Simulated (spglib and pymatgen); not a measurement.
**NdCd₁₁ in Pm-3m**

Space group Pm-3m (No. 221); a = 9.3402 Å, b = 9.3402 Å, c = 9.3402 Å, α = 90.00°, β = 90.00°, γ = 90.00°

| atom | site | symmetry | x | y | z |
|---|---|---|---|---|---|
| Nd | 3d | 4/mm.m | 0.0000 | 0.0000 | 0.5000 |
| Cd | 1b | m-3m | 0.5000 | 0.5000 | 0.5000 |
| Cd | 8g | .3m | 0.1574 | 0.1574 | 0.1574 |
| Cd | 12i | m.m2 | 0.0000 | 0.3451 | 0.3451 |
| Cd | 12j | m.m2 | 0.2661 | 0.2661 | 0.5000 |

Question: List all atoms of the conventional cell.

Answer: 36 atoms, in fractional coordinates:

```json
[
 {"atom": "Nd", "x": "0.0000", "y": "0.0000", "z": "0.5000"},
 {"atom": "Nd", "x": "0.0000", "y": "0.5000", "z": "0.0000"},
 {"atom": "Nd", "x": "0.5000", "y": "0.0000", "z": "0.0000"},
 {"atom": "Cd", "x": "0.5000", "y": "0.5000", "z": "0.5000"},
 {"atom": "Cd", "x": "0.1574", "y": "0.1574", "z": "0.1574"},
 {"atom": "Cd", "x": "0.1574", "y": "0.1574", "z": "0.8426"},
 {"atom": "Cd", "x": "0.1574", "y": "0.8426", "z": "0.1574"},
 {"atom": "Cd", "x": "0.1574", "y": "0.8426", "z": "0.8426"},
 {"atom": "Cd", "x": "0.8426", "y": "0.1574", "z": "0.1574"},
 {"atom": "Cd", "x": "0.8426", "y": "0.1574", "z": "0.8426"},
 {"atom": "Cd", "x": "0.8426", "y": "0.8426", "z": "0.1574"},
 {"atom": "Cd", "x": "0.8426", "y": "0.8426", "z": "0.8426"},
 {"atom": "Cd", "x": "0.0000", "y": "0.3451", "z": "0.3451"},
 {"atom": "Cd", "x": "0.0000", "y": "0.3451", "z": "0.6549"},
 {"atom": "Cd", "x": "0.0000", "y": "0.6549", "z": "0.3451"},
 {"atom": "Cd", "x": "0.0000", "y": "0.6549", "z": "0.6549"},
 {"atom": "Cd", "x": "0.3451", "y": "0.0000", "z": "0.3451"},
 {"atom": "Cd", "x": "0.3451", "y": "0.0000", "z": "0.6549"},
 {"atom": "Cd", "x": "0.3451", "y": "0.3451", "z": "0.0000"},
 {"atom": "Cd", "x": "0.3451", "y": "0.6549", "z": "0.0000"},
 {"atom": "Cd", "x": "0.6549", "y": "0.0000", "z": "0.3451"},
 {"atom": "Cd", "x": "0.6549", "y": "0.0000", "z": "0.6549"},
 {"atom": "Cd", "x": "0.6549", "y": "0.3451", "z": "0.0000"},
 {"atom": "Cd", "x": "0.6549", "y": "0.6549", "z": "0.0000"},
 {"atom": "Cd", "x": "0.2661", "y": "0.2661", "z": "0.5000"},
 {"atom": "Cd", "x": "0.2661", "y": "0.5000", "z": "0.2661"},
 {"atom": "Cd", "x": "0.2661", "y": "0.5000", "z": "0.7339"},
 {"atom": "Cd", "x": "0.2661", "y": "0.7339", "z": "0.5000"},
 {"atom": "Cd", "x": "0.5000", "y": "0.2661", "z": "0.2661"},
 {"atom": "Cd", "x": "0.5000", "y": "0.2661", "z": "0.7339"},
 {"atom": "Cd", "x": "0.5000", "y": "0.7339", "z": "0.2661"},
 {"atom": "Cd", "x": "0.5000", "y": "0.7339", "z": "0.7339"},
 {"atom": "Cd", "x": "0.7339", "y": "0.2661", "z": "0.5000"},
 {"atom": "Cd", "x": "0.7339", "y": "0.5000", "z": "0.2661"},
 {"atom": "Cd", "x": "0.7339", "y": "0.5000", "z": "0.7339"},
 {"atom": "Cd", "x": "0.7339", "y": "0.7339", "z": "0.5000"}
]
```

Structure: Materials Project mp-1198736, relaxed with DFT. (spglib and pymatgen; tolerance 0.01 Å.)
